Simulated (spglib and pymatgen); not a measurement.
Ba2ZnMoO6: one structure

This cell was written in a non-standard basis with a shifted origin.

```
CELL_PARAMETERS angstrom
      0.30436    -0.82109    10.05482
     -0.53986     2.40847     5.27856
     -5.36221     1.81766    -1.37777
ATOMIC_POSITIONS crystal
  Ba 0.12611 0.84408 0.78278
  Ba 0.12611 0.34408 0.28278
  Mo 0.62611 0.59408 0.03278
  O  0.62611 0.83170 0.27040
  O  0.62611 0.83170 0.79516
  O  0.15087 0.30694 0.79516
  O  0.62611 0.35646 0.27040
  O  0.10135 0.88122 0.27040
  O  0.62611 0.35646 0.79516
  Zn 0.62611 0.09408 0.53278
```

**Question.** What is the symmetry of this crystal? Give space group, standard cell and sites.

**Answer.** Cubic, point group m-3m, Pearson symbol cF40; the primitive cell holds 10 atoms. Sites, in one of the equivalent choices of origin:

Space group Fm-3m (No. 225); a = 8.241 Å, b = 8.241 Å, c = 8.241 Å, α = 90.00°, β = 90.00°, γ = 90.00°

```tsv
atom	site	symmetry	x	y	z
Ba	8c	-43m	0.2500	0.2500	0.2500
Zn	4b	m-3m	0.5000	0.5000	0.5000
Mo	4a	m-3m	0.0000	0.0000	0.0000
O	24e	4m.m	0.0000	0.0000	0.2376
```

Coordinates from mp-1206097 of the Materials Project (computed, not measured). (spglib and pymatgen; tolerance 0.01 Å.)
